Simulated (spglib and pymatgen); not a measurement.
```cif
data_Ge36Rh24Se36
_chemical_formula_sum 'Ge36 Rh24 Se36'
_space_group_name_H-M_alt 'R-3 :H'
_space_group_IT_number 148
_space_group_name_Hall '-R 3'
_cell_length_a 12.12489
_cell_length_b 12.12489
_cell_length_c 14.93564
_cell_angle_alpha 90.000
_cell_angle_beta 90.000
_cell_angle_gamma 120.000
loop_
_atom_site_label
_atom_site_type_symbol
_atom_site_symmetry_multiplicity
_atom_site_Wyckoff_symbol
_atom_site_fract_x
_atom_site_fract_y
_atom_site_fract_z
_atom_site_occupancy
Ge1 Ge 18 f 0.17382 0.16335 0.16101 1
Ge2 Ge 18 f 0.12162 0.39217 0.22739 1
Rh1 Rh 6 c 0.00000 0.00000 0.24710 1
Rh2 Rh 18 f 0.17000 0.33434 0.08424 1
Se1 Se 18 f 0.38407 0.26321 0.26318 1
Se2 Se 18 f 0.02443 0.18680 0.33389 1
```

Question: Can this crystal be polar, piezoelectric or chiral, and how many independent tensor components has it?

Answer: 
```
Quantity                                                                                                              Value
------------------------  -------------------------------------------------------------------------------------------------
Point group                                                                                                              -3
Centre of inversion                                                                                                     yes
Chiral (Sohncke) group                                                                                                   no
Spontaneous polarisation                                                                                          forbidden
Dielectric tensor                                                                     2 independent; non-zero ε11, ε22, ε33
Piezoelectric tensor                                                                                               all zero
Elastic tensor            7 independent; non-zero C11, C12, C13, C14, C15, C22, C23, C24, C25, C33, C44, C46, C55, C56, C66
```

(Cartesian frame: a along x, b in the xy plane; Voigt indices.)

Coordinates from mp-976401 of the Materials Project (computed, not measured). Analysis: spglib and pymatgen, 0.01 Å.
